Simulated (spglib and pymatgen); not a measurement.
Y₅(SiB₄)₂: a form to analyse

```
CELL_PARAMETERS angstrom
      7.23681     0.00000     0.00000
      0.00000     7.23681     0.00000
      0.00000     0.00000     8.11971
ATOMIC_POSITIONS crystal
  Y  0.68091 0.18091 0.22378
  Y  0.31909 0.81909 0.77622
  Y  0.81909 0.68091 0.22378
  Y  0.18091 0.31909 0.77622
  Y  0.31909 0.81909 0.22378
  Y  0.68091 0.18091 0.77622
  Y  0.18091 0.31909 0.22378
  Y  0.81909 0.68091 0.77622
  Y  0.00000 0.00000 0.50000
  Y  0.50000 0.50000 0.50000
  Si 0.11476 0.61476 0.50000
  Si 0.88524 0.38524 0.50000
  Si 0.38524 0.11476 0.50000
  Si 0.61476 0.88524 0.50000
  B  0.17180 0.03925 0.00000
  B  0.82820 0.96075 0.00000
  B  0.96075 0.17180 0.00000
  B  0.03925 0.82820 0.00000
  B  0.67180 0.46075 0.00000
  B  0.32820 0.53925 0.00000
  B  0.46075 0.32820 0.00000
  B  0.53925 0.67180 0.00000
  B  0.09092 0.59092 0.00000
  B  0.90908 0.40908 0.00000
  B  0.40908 0.09092 0.00000
  B  0.59092 0.90908 0.00000
  B  0.00000 0.00000 0.16080
  B  0.00000 0.00000 0.83920
  B  0.50000 0.50000 0.83920
  B  0.50000 0.50000 0.16080
```

### Question
Give it as an XYZ file.

### Answer

```xyz
30
Lattice="7.2368 0.0000 0.0000 0.0000 7.2368 0.0000 0.0000 0.0000 8.1197" Properties=species:S:1:pos:R:3 pbc="T T T"
Y      4.9276     1.3092     1.8170
Y      2.3092     5.9276     6.3027
Y      5.9276     4.9276     1.8170
Y      1.3092     2.3092     6.3027
Y      2.3092     5.9276     1.8170
Y      4.9276     1.3092     6.3027
Y      1.3092     2.3092     1.8170
Y      5.9276     4.9276     6.3027
Y      0.0000     0.0000     4.0599
Y      3.6184     3.6184     4.0599
Si     0.8305     4.4489     4.0599
Si     6.4063     2.7879     4.0599
Si     2.7879     0.8305     4.0599
Si     4.4489     6.4063     4.0599
B      1.2433     0.2840     0.0000
B      5.9935     6.9528     0.0000
B      6.9528     1.2433     0.0000
B      0.2840     5.9935     0.0000
B      4.8617     3.3344     0.0000
B      2.3751     3.9024     0.0000
B      3.3344     2.3751     0.0000
B      3.9024     4.8617     0.0000
B      0.6580     4.2764     0.0000
B      6.5788     2.9604     0.0000
B      2.9604     0.6580     0.0000
B      4.2764     6.5788     0.0000
B      0.0000     0.0000     1.3056
B      0.0000     0.0000     6.8141
B      3.6184     3.6184     6.8141
B      3.6184     3.6184     1.3056
```

Coordinates from mp-1207750 of the Materials Project (computed, not measured). (spglib and pymatgen; tolerance 0.01 Å.)
